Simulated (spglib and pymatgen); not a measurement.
A powder of LaCrTeO$_{6}$ is trigonal.

Simulated powder pattern, Cu Kα, λ = 1.54184 Å (kinematic, ideal powder, no thermal factors, no anomalous dispersion; the 18 strongest lines at most, above 1 %, up to 2θ = 90°):

```csv
2θ (°),I/Imax (%)
16.99,4.9
21.32,12
25.99,100
34.16,33
34.37,7.8
38.39,4.8
43.42,23
49.24,41
56.37,22
56.66,10
61.16,12
67.84,7.0
71.95,4.2
72.07,6.8
77.95,8.9
78.19,8.4
82.22,8.2
82.58,6.4
```

What lattice and cell parameters give these lines?

Centring P, a = b = 5.2497 Å, c = 10.4367 Å, α = β = 90.00°, γ = 120.00°. Lines: 16.99° (0002), 21.32° (1 0 -1 1), 25.99° (1 0 -1 2), 34.16° (1 1 -2 0), 34.37° (0004), 38.39° (2 -1 -1 2)+(1 1 -2 2), 43.42° (2 0 -2 2), 49.24° (2 -1 -1 4)+(1 1 -2 4), 56.37° (3 -1 -2 2)+(2 1 -3 2), 56.66° (1 0 -1 6), 61.16° (3 0 -3 0), 67.84° (2 0 -2 6), 71.95° (2 2 -4 0), 72.07° (3 0 -3 4), 77.95° (3 1 -4 2)+(4 -1 -3 2), 78.19° (2 1 -3 6)+(3 -1 -2 6), 82.22° (2 2 -4 4)+(4 -2 -2 4), 82.58° (1 1 -2 8)+(2 -1 -1 8). The structure behind the pattern has space group P-31c (No. 163); the lines alone need not fix it.

Structure: Materials Project mp-1105175, relaxed with DFT. By spglib and pymatgen, symprec 0.01 Å.
